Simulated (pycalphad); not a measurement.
Computed with pycalphad from the COST 507 light-alloy database (1999), at 1 atm. The database dates from 1999; later assessments differ in places, in temperatures and in the compounds included. Amounts are mole fractions of atoms.

Question: Give the equilibrium state of Cr-76.1Zn (at.%) at 630 K.

Answer: CRZN13, fraction 0.820, with 92.9 Zn at.%; bcc, fraction 0.180, with <0.01 Zn at.%.

Question: Give the equilibrium state of Cr-76.1Zn (at.%) at 1130 K.

Answer: liquid, fraction 0.795, with 95.7 Zn at.%; bcc, fraction 0.205, with <0.01 Zn at.%.

Database names, with the compositions (at.%) that they take in these runs: CRZN13: Zn 93 Cr 7.
